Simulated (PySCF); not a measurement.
Gas-phase reaction: CHCl₂ + 5 CH₃ → 2 HCl + 2 C₃H₇ (i-propyl)

Energies from PySCF (xtb for GFN2), thermal terms from the rigid-rotor harmonic-oscillator model, ideal gas at 1 bar. † marks an energy on the PBE0/def2-TZVP geometry and frequencies; other levels use their own. CCSD(T) freezes the core. 6-31G* has spherical d functions here. Open shells (unrestricted): CHCl₂ (multiplicity 2), CH₃ (multiplicity 2), C₃H₇ (i-propyl) (multiplicity 2); the rest are closed-shell singlets. GFN2 has no spin-polarisation term. B3LYP is the form with VWN-RPA correlation. CHCl₂: computed as isolated molecules; such fragments, hydroxides, amides, oligomers or adducts are transient or little studied in the gas. CCSD(T) isn't extrapolated to the basis-set limit. The harmonic model lacks anharmonicity and excited electronic states, which grow with temperature; levels with a mode under 35 cm⁻¹ are left out. Internal rotation in C₃H₇ (i-propyl) is treated as a harmonic vibration of one conformer, which makes the entropy rough.

| level | ΔE electronic, kJ | ΔH°(298 K), kJ | ΔS°(298 K), J/K | ΔG°(1000 K), kJ |
|---|---|---|---|---|
| B3LYP/6-31G* | -846 | -795 | -300 | -484 |
| B3LYP/def2-TZVP† | -824 | -774 | -293 | -471 |
| BLYP/def2-TZVP† | -807 | -757 | -293 | -454 |
| CCSD(T)/def2-SVP† | -886 | -835 | -293 | -532 |
| GFN2-xTB | -1142 | -1095 | -280 | -803 |
| HF/6-31G* | -629 | -565 | -319 | -231 |
| M06-2X/def2-TZVP† | -880 | -830 | -293 | -527 |
| PBE/def2-SVP | -914 | -865 | -298 | -558 |
| PBE/def2-TZVP† | -868 | -817 | -293 | -514 |
| r2SCAN/def2-TZVP† | -807 | -756 | -293 | -453 |
| LDA/def2-TZVP† | -1043 | -993 | -293 | -690 |
ΔH° is lowest at GFN2-xTB and highest at HF/6-31G*. No reference value is set beside these.
